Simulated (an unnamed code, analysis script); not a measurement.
Computed results, one entry a study.

```
! title: Magnetovolume effects in a linear Fe chain, spacing 2.202 Å
! method: PBE, PAW set soft_1; collinear runs of a cell scaled along its periodic directions, from three starts (and 3 further levels or steps)
! program: the unnamed code and analysis script 1
! settings of one run: cutoff 420 eV, 1×1×50 k-mesh, Fermi-Dirac occupations, smearing width 0.05 eV, starting moments 2.8 μB
! notes: The program’s warnings: negative dielectric reading and stress SCF threshold loose. It rises fastest, by 0.84 μB between 0.88 and 0.92; the grid is too coarse to tell a step from a steep rise. The cell’s shape and the atoms were not relaxed.
! lowest run: factor 1.05, starting moments cut to 30 %
! largest moment, initial start: 1.59 μB at 0.88 to 3.29 μB at 1.23
! gain by magnetism: 288.5 to 1921.0 meV/atom
CELL_PARAMETERS angstrom
12.00000 0.00000 0.00000
0.00000 12.00000 0.00000
0.00000 0.00000 2.20200
ATOMIC_POSITIONS crystal
Fe 0.50000 0.50000 0.00000
```

Measured cost of this study's runs, whether or not they are used above (unnamed code, Fe, 1 atom, cutoff 420 eV), on shared hosts:

| run | level | k-mesh | hardware | runs | wall time |
| --- | --- | --- | --- | --- | --- |
| SCF (altered settings) | PBE, spin-polarised | 1×1×50 | 2 threads of Arm Neoverse V1 | 1 | 26 s |
| SCF | PBE, spin-polarised | 1×1×36 | 2 threads of Arm Neoverse V1 | 1 | 11 s |
| SCF, from a saved state | PBE, spin-polarised | 1×1×48 | 2 threads of Arm Neoverse V1 | 1 | 5.1 s |
| SCF | PBE, spin-polarised | 1×1×50 | 1 thread of Arm Neoverse V1 | 16 | 19 to 31 s each |
| SCF | PBE | 1×1×50 | 1 thread of Arm Neoverse V1 | 8 | 6.4 to 8.7 s each |

Each time is that of one step. Some steps read the files of earlier runs, which need not all be listed here.

[Logs and program files are shortened in this print: banners, set-up blocks, solver, clock and traceback lines can be left out without a mark of their own.]

[Logs are printed without paths, hosts, clocks, repeated set-up lines and the standing remarks that a program may print on its own settings, such as how far it seeks lower states.]

[Hosts, paths, dates, database ids (printed as entryN), source tags and the programs' standing remarks are cut or masked in the printed files.]
